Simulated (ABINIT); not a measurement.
**Worked example: self-consistent single point of BeO (P6_3mc, 8 atoms in the cell) in ABINIT**

Method of the run: PBE, norm-conserving pseudopotentials (PseudoDojo nc-sr-05 PBE standard) (plane waves; ABINIT 10.0.3).

This input was run:

```
# BeO, PseudoDojo nc-sr-05 PBE standard
pp_dirpath "./"
pseudos "Be.upf, O.upf"
acell 3*1.0 Angstrom
rprim
         2.6830797457    0.0000000590    0.0000000000
        -1.3415399240    2.3236151907    0.0000000000
         0.0000000000    0.0000000000    8.7837160000
natom 8
ntypat 2
znucl 4 8
typat 1 1 1 1 2 2 2 2
xcart
         0.0000000000    0.0000000000    0.0000000000
         0.0000000000    0.0000000000    4.3918580000
         1.3415398558    0.7745384362    6.5893680689
        -0.0000000341    1.5490768135    2.1975100689
         0.0000000000    0.0000000000    7.1337827866
         0.0000000000    0.0000000000    2.7419247866
         1.3415398558    0.7745384362    4.9477793856
        -0.0000000341    1.5490768135    0.5559213856
      Angstrom
ecut 88 Ry
ixc 11
occopt 7
tsmear 0.00734986
nband 27
kptopt 1
ngkpt 7 7 2
nshiftk 1
shiftk 0 0 0
nstep 50
tolvrs 1.0e-12
prtwf 0
prtden 0
enunit 2
```

Output (repeated stretches shortened):

```
 Symmetries : space group P6_3 m c (#186); Bravais hP (primitive hexag.)

 -outvars: echo values of preprocessed input variables --------
            acell      1.8897261329E+00  1.8897261329E+00  1.8897261329E+00 Bohr
             ecut      4.40000000E+01 Hartree
           enunit           2
              ixc          11
         kptrlatt        7    0    0      0    7    0      0    0    2
          kptrlen      3.31976353E+01
            natom           8
            nband          27
            ngfft          32      32     100
             nkpt          16
            nstep          50
             nsym          12
           ntypat           2
           occopt           7
            rprim      2.6830797457E+00  5.9000000000E-08  0.0000000000E+00
                      -1.3415399240E+00  2.3236151907E+00  0.0000000000E+00
                       0.0000000000E+00  0.0000000000E+00  8.7837160000E+00
          spgroup         186
           tolvrs      1.00000000E-12
           tsmear      7.34986000E-03 Hartree
            typat      1  1  1  1  2  2  2  2
             xred      0.0000000000E+00  0.0000000000E+00  1.1102230246E-16
                       0.0000000000E+00  0.0000000000E+00  5.0000000000E-01
                       6.6666666667E-01  3.3333333333E-01  7.5018000000E-01
                       3.3333333333E-01  6.6666666667E-01  2.5018000000E-01
                       0.0000000000E+00  0.0000000000E+00  8.1216000000E-01
                       0.0000000000E+00  0.0000000000E+00  3.1216000000E-01
                       6.6666666667E-01  3.3333333333E-01  5.6329000000E-01
                       3.3333333333E-01  6.6666666667E-01  6.3289999995E-02
            znucl        4.00000    8.00000

== DATASET  1 ==================================================================

 Exchange-correlation functional for the present dataset will be:
  GGA: Perdew-Burke-Ernzerhof functional - ixc=11
 Citation for XC functional:
  J.P.Perdew, K.Burke, M.Ernzerhof, PRL 77, 3865 (1996)

 Real(R)+Recip(G) space primitive vectors, cartesian coordinates (Bohr,Bohr^-1):
 R(1)=  5.0702859  0.0000001  0.0000000  G(1)=  0.1972275  0.1138694  0.0000000
 R(2)= -2.5351431  4.3909963  0.0000000  G(2)= -0.0000000  0.2277387  0.0000000
 R(3)=  0.0000000  0.0000000 16.5988177  G(3)=  0.0000000  0.0000000  0.0602453
 Unit cell volume ucvol=  3.6954956E+02 bohr^3
 Angles (23,13,12)=  9.00000000E+01  9.00000000E+01  1.20000000E+02 degrees

 getcut: wavevector=  0.0000  0.0000  0.0000  ngfft=  32  32 100
         ecut(hartree)=     44.000   => boxcut(ratio)=   2.01758

12 -101130 1 -1 1358                          pspcod,pspxc,lmax,lloc,mmax
     nproj     2     2     0

12 -101130 2 -1 936                           pspcod,pspxc,lmax,lloc,mmax
     nproj     2     2     1

   1.48692148E+03                                ecore*ucvol(ha*bohr**3)

_setup2: Arith. and geom. avg. npw (full set) are    5151.765    5151.725

--- !BeginCycle
solver: {iscf: 7, nstep: 50, nline: 4, wfoptalg: 0, }
tolerances: {tolvrs: 1.00E-12, }
...

     iter   Etot(hartree)      deltaE(h)  residm     vres2
 ETOT  1  -122.11944686125    -1.221E+02 1.112E-01 7.437E+02
 ETOT  2  -122.22180703421    -1.024E-01 1.093E-02 7.198E+02
 ETOT  3  -122.45698290210    -2.352E-01 8.465E-03 8.499E-01
 ETOT  4  -122.45742674968    -4.438E-04 1.206E-03 1.173E-02
 ETOT  5  -122.45742734564    -5.960E-07 1.202E-03 1.163E-03
 ETOT  6  -122.45742738422    -3.858E-08 4.928E-04 7.147E-04
 ETOT  7  -122.45742751123    -1.270E-07 1.004E-03 3.676E-06
 ETOT  8  -122.45742751199    -7.526E-10 3.444E-04 6.832E-08
 ETOT  9  -122.45742751199    -7.688E-12 5.155E-04 6.018E-09
 ETOT 10  -122.45742751199    -8.953E-13 2.154E-04 3.941E-10
 ETOT 11  -122.45742751199     6.253E-13 2.131E-04 5.498E-12
 ETOT 12  -122.45742751199    -5.400E-13 1.140E-04 1.685E-13

 At SCF step   12       vres2   =  1.68E-13 < tolvrs=  1.00E-12 =>converged.

 Cartesian components of stress tensor (hartree/bohr^3)
  sigma(1 1)= -1.81282082E-04  sigma(3 2)=  0.00000000E+00
  sigma(2 2)= -1.81282083E-04  sigma(3 1)=  0.00000000E+00
  sigma(3 3)= -1.23487925E-04  sigma(2 1)=  2.51127217E-13

 ----iterations are completed or convergence reached----

 reduced coordinates (array xred) for    8 atoms
       0.000000000000      0.000000000000      0.000000000000
       0.000000000000      0.000000000000      0.500000000000
       0.666666666667      0.333333333333      0.750180000002
       0.333333333333      0.666666666667      0.250180000002
       0.000000000000      0.000000000000      0.812160000005
       0.000000000000      0.000000000000      0.312160000005
       0.666666666667      0.333333333333      0.563289999995
       0.333333333333      0.666666666667      0.063289999995
 cartesian forces (eV/Angstrom) at end:
    1     -0.00000000000000     0.00000000000000     0.15413246769788
    2      0.00000000000000     0.00000000000000     0.15413246769788
    3      0.00000000000000     0.00000000000000    -0.04402663999411
    4      0.00000000000000     0.00000000000000    -0.04402663999411
    5     -0.00000000000000    -0.00000000000000     0.12150989001802
    6      0.00000000000000    -0.00000000000000     0.12150989001802
    7      0.00000000000000     0.00000000000000    -0.23161571772179
    8     -0.00000000000000     0.00000000000000    -0.23161571772179
 frms,max,avg= 8.8555847E-02 2.3161572E-01   0.000E+00  0.000E+00  3.228E-03 e/A
 length scales=  1.889726132886  1.889726132886  1.889726132886 bohr
              =  1.000000000000  1.000000000000  1.000000000000 angstroms
 Fermi (or HOMO) energy (hartree) =   0.22479   Average Vxc (hartree)=  -0.42750
 Eigenvalues (hartree) for nkpt=  16  k points:
 kpt#   1, nband= 27, wtk=  0.01020, kpt=  0.0000  0.0000  0.0000 (reduced coord)
  -3.41259   -3.41258   -3.41179   -3.41179   -0.55192   -0.52502   -0.52215   -0.48656
  -0.09604    0.00615    0.00894    0.09947    0.09947    0.11360    0.11360    0.11734
   0.11734    0.13126    0.13311    0.13311    0.41636    0.49117    0.50245    0.57138
   0.66752    0.67223    0.67261
      occupation numbers for kpt#   1
   2.00000    2.00000    2.00000    2.00000    2.00000    2.00000    2.00000    2.00000
   2.00000    2.00000    2.00000    2.00000    2.00000    2.00000    2.00000    2.00000
   2.00000    2.00000    2.00000    2.00000    0.00000    0.00000    0.00000    0.00000
   0.00000    0.00000    0.00000
 prteigrs : prtvol=0 or 1, do not print more k-points.

 Fermi (or HOMO) energy (eV) =   6.11679   Average Vxc (eV)= -11.63275
 Eigenvalues (   eV  ) for nkpt=  16  k points:
 kpt#   1, nband= 27, wtk=  0.01020, kpt=  0.0000  0.0000  0.0000 (reduced coord)
 -92.86123  -92.86115  -92.83963  -92.83954  -15.01842  -14.28651  -14.20847  -13.24008
  -2.61345    0.16725    0.24318    2.70662    2.70662    3.09120    3.09120    3.19300
   3.19300    3.57171    3.62213    3.62213   11.32978   13.36532   13.67228   15.54812
  18.16417   18.29240   18.30266
 prteigrs : prtvol=0 or 1, do not print more k-points.

--- !EnergyTerms
comment             : Components of total free energy in Hartree
kinetic             :  8.02824534397233E+01
hartree             :  2.38786513921380E+01
xc                  : -2.68921046247923E+01
Ewald energy        : -7.71208535745988E+01
psp_core            :  4.02360510834974E+00
local_psp           : -8.04098474670360E+01
non_local_psp       : -4.62193317857776E+01
internal            : -1.22457427511994E+02
'-kT*entropy'       : -1.04233991622427E-17
total_energy        : -1.22457427511994E+02
total_energy_eV     : -3.33223606653698E+03
band_energy         : -3.04218709270817E+01
...

-Cartesian components of stress tensor (GPa)         [Pressure=  4.7667E+00 GPa]
- sigma(1 1)= -5.33350210E+00  sigma(3 2)=  0.00000000E+00
- sigma(2 2)= -5.33350211E+00  sigma(3 1)=  0.00000000E+00
- sigma(3 3)= -3.63313959E+00  sigma(2 1)=  7.38841655E-09

 Calculation completed.
```

The run converged in 12 iterations.

The starting cell was generated: these elements placed on a structure prototype, without a prior relaxation; it need not be a known phase or ordering of this composition. Its lattice was rescaled by a random factor within 2.5 % of one. With a pressure of about 5 GPa the cell is away from its equilibrium volume at this level.

Cost on one core of a shared machine: roughly 60 s.
